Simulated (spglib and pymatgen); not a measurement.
## KBi$_{3}$F$_{10}$ structure problem

Space group Fm-3m (No. 225); a = b = c = 11.937 Å, α = β = γ = 90.00°

| atom | site | symmetry | x | y | z |
|---|---|---|---|---|---|
| K | 8c | -43m | 0.2500 | 0.2500 | 0.2500 |
| Bi | 24e | 4m.m | 0.0000 | 0.0000 | 0.2402 |
| F | 48i | m.m2 | 0.1650 | 0.1650 | 0.5000 |
| F | 32f | .3m | 0.1154 | 0.1155 | 0.1155 |

Question: With the formal charges K +1, Bi +3, F -1, give the electrostatic site potentials and the Ewald energy per formula unit.

Answer: Ewald energy -180.33 eV per KBi3F10 (-17399 kJ/mol). Potentials: K (8c) -11.38 V, Bi (24e) -26.91 V, F (48i) 10.07 V, F (32f) 11.68 V (zero of potential: the cell average). This is the point-charge term alone, without repulsion, polarisation or covalency.

Coordinates from mp-1211670 of the Materials Project (computed, not measured). Worked out with spglib and pymatgen to 0.01 Å.
